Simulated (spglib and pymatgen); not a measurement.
Space group I4/mmm (No. 139); a = 4.033 Å, b = 4.033 Å, c = 14.024 Å, α = 90.00°, β = 90.00°, γ = 90.00°

```csv
atom,site,symmetry,x,y,z
Rb,2a,4/mmm,0.0000,0.0000,0.0000
As,4e,4mm,0.0000,0.0000,0.3488
Ir,4d,-4m2,0.0000,0.5000,0.2500
```

### Question
Describe the stacking of atomic layers parallel to (110) and the surface mesh of an ideal cut.

### Answer
Surface mesh 5.703 Å × 7.570 Å, angle 112.1°, area 39.99 Å². The stacking repeats (up to a lateral shift) every 2.852 Å. Layers (atoms within 0.1 Å grouped), per mesh:

```csv
layer,height (Å),atoms,gap to next (Å)
1,0.00,Ir2,1.43
2,1.43,As2 Rb,1.43
```

Structure: Materials Project mp-1207207, relaxed with DFT. By spglib and pymatgen, symprec 0.01 Å.
